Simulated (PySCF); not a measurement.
Gas-phase reaction: Si₃O₃ + H₂O + 2 CH₃OH ⇌ 2 SiO(OH)₂ + (CH₃)₂Si

Energies from PySCF, thermal terms from the rigid-rotor harmonic-oscillator model, ideal gas at 1 bar. † marks an energy on the PBE0/def2-TZVP geometry and frequencies. MP2 freezes the core. All species are closed-shell singlets. Si₃O₃, SiO(OH)₂, (CH₃)₂Si: computed as isolated molecules; such fragments, hydroxides, amides, oligomers or adducts are transient or little studied in the gas. MP2 isn't extrapolated to the basis-set limit.

MP2/def2-SVP† gives ΔH°(298 K) = -47 kJ.

### Question
What do PBE0/def2-SVP†, ωB97X-V/def2-TZVP†, LDA/def2-TZVP† give?

### Answer
PBE0/def2-SVP†: -16 kJ; ωB97X-V/def2-TZVP†: -63 kJ; LDA/def2-TZVP†: -81 kJ. For scale, ΔH°(298 K) is -47 kJ at this level, -45 kJ at ωB97M-V/def2-TZVP†, and runs from -202 to 16 kJ over the 20 levels computed.
